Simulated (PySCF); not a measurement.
Gas-phase reaction: 4 Ga(CH3)3 ⇌ 2 Ga2H6 + 3 C2H6 + 3 C2H2 (acetylene)

Method: PySCF energies plus ideal-gas RRHO corrections (1 bar). † marks an energy on the PBE0/def2-TZVP geometry and frequencies; other levels use their own. 6-31G* has spherical d functions here. All species are closed-shell singlets. Ga: all electrons, no relativistic terms. Ga2H6: computed as isolated molecules; such fragments, hydroxides, amides, oligomers or adducts are transient or little studied in the gas.

HF/6-31G* gives ΔH°(298 K) = 788 kJ.

Question: What do ωB97X-V/def2-TZVP†, LDA/def2-TZVP†, PBE/def2-TZVP† give?

Answer: ωB97X-V/def2-TZVP†: 896 kJ; LDA/def2-TZVP†: 978 kJ; PBE/def2-TZVP†: 872 kJ. For scale, ΔH°(298 K) is 788 kJ at this level, 869 kJ at ωB97M-V/def2-TZVP†, and runs from 727 to 978 kJ over the 18 levels computed († marks an energy on the PBE0/def2-TZVP geometry).
